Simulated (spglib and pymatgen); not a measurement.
Space group Fm-3m (No. 225); a = 7.7865 Å, b = 7.7865 Å, c = 7.7865 Å, α = 90.00°, β = 90.00°, γ = 90.00°

```
atom  site  symmetry       x       y       z
----  ----  --------  ------  ------  ------
Sr      8c      -43m  0.2500  0.2500  0.2500
Ti      4b      m-3m  0.5000  0.5000  0.5000
Mn      4a      m-3m  0.0000  0.0000  0.0000
O      24e      4m.m  0.0000  0.0000  0.2475
```

Task: With the formal charges Sr +2, Ti +4, Mn +4, O -2, give the electrostatic site potentials and the Ewald energy per formula unit.

Result: Ewald energy -366.25 eV per Sr2TiMnO6 (-35338 kJ/mol). Potentials: Sr (8c) -19.92 V, Ti (4b) -45.09 V, Mn (4a) -46.49 V, O (24e) 23.87 V (zero of potential: the cell average). This is the point-charge term alone, without repulsion, polarisation or covalency.

Coordinates from mp-1218686 of the Materials Project (computed, not measured). By spglib and pymatgen, symprec 0.01 Å.
